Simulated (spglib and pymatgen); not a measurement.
Dy$_{5}$(Si$_{5}$Ir$_{2}$)$_{2}$: tetragonal, a = 12.6291 Å, b = 12.6291 Å, c = 4.2737 Å, α = 90.00°, β = 90.00°, γ = 90.00°.

Task: Give the spacings of the planes (1 -2 3) and (1 -1 2) and the angle between them.

Result: d(1 -2 3) = 1.381 Å, d(1 -1 2) = 2.078 Å, angle between normals 4.4°; both lie in the zone [-1 1 1].

Task: Compute d for (3 -1 -1) and (2 0 -1) and their interplanar angle.

Result: d(3 -1 -1) = 2.918 Å, d(2 0 -1) = 3.539 Å, angle between normals 17.5°; both lie in the zone [112].

Task: Compute d for (210) and (-1 2 0) and their interplanar angle.

Result: d(210) = 5.648 Å, d(-1 2 0) = 5.648 Å, angle between normals 90.0°; both lie in the zone [001].

The structure is the DFT-relaxed one (GGA, GGA+U or r2SCAN) of Materials Project entry mp-1198889. Analysis: spglib and pymatgen, 0.01 Å.
